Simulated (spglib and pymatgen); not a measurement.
Na₅GaGe₂ structure problem

Space group P2₁/m (No. 11); a = 5.6530 Å, b = 9.2983 Å, c = 8.3367 Å, α = 90.00°, β = 97.52°, γ = 90.00°

```
atom  site  symmetry       x       y       z
----  ----  --------  ------  ------  ------
Na      4f         1  0.4054  0.0761  0.3108
Na      4f         1  0.1797  0.0725  0.8841
Na      2e         m  0.0668  0.7500  0.4822
Ga      2e         m  0.3097  0.7500  0.0936
Ge      2e         m  0.4618  0.2500  0.6451
Ge      2e         m  0.9317  0.2500  0.1615
```

### Question
Which lines does a powder of this crystal give with neutron radiation (λ = 1.5401 Å)?

### Answer
Simulated powder pattern, neutron, λ = 1.5401 Å (kinematic, ideal powder, no thermal factors, coherent scattering alone; the 30 strongest lines at most, above 1 %, up to 2θ = 90°):

```
2θ (°)  d (Å)  I/Imax (%)             hkl
------  -----  ----------  --------------
19.07   4.649          52           (020)
20.30   4.369          68        (-1 1 1)
32.33   2.766          42        (-2 0 1)
32.99   2.712          43           (130)
33.90   2.642          22           (013)
34.09   2.627         100        (-1 3 1)
34.30   2.611          32        (-1 0 3)
36.19   2.480          41           (032)
36.26   2.474          21        (-2 0 2)
38.20   2.354          22           (103)
38.69   2.325          21           (040)
41.28   2.184          18        (-2 2 2)
42.35   2.132          38           (212)
43.03   2.100          36           (123)
53.22   1.719          19     (034)+(241)
55.40   1.657          38           (321)
55.50   1.654          22           (143)
56.60   1.624          20  (-3 1 3)+(302)
59.59   1.550          32           (060)
64.01   1.453          45  (-1 3 5)+(144)
65.81   1.418          23           (252)
66.22   1.410          21           (341)
67.53   1.385          31           (410)
69.44   1.352          22        (-2 6 1)
70.59   1.333          18        (-1 6 3)
72.28   1.306          18        (-2 0 6)
82.54   1.167          19           (216)
85.94   1.130          17           (325)
86.96   1.119          28           (450)
88.15   1.107          21        (-3 3 6)
```

Structure: Materials Project mp-1189202, relaxed with DFT. Analysis: spglib and pymatgen, 0.01 Å.
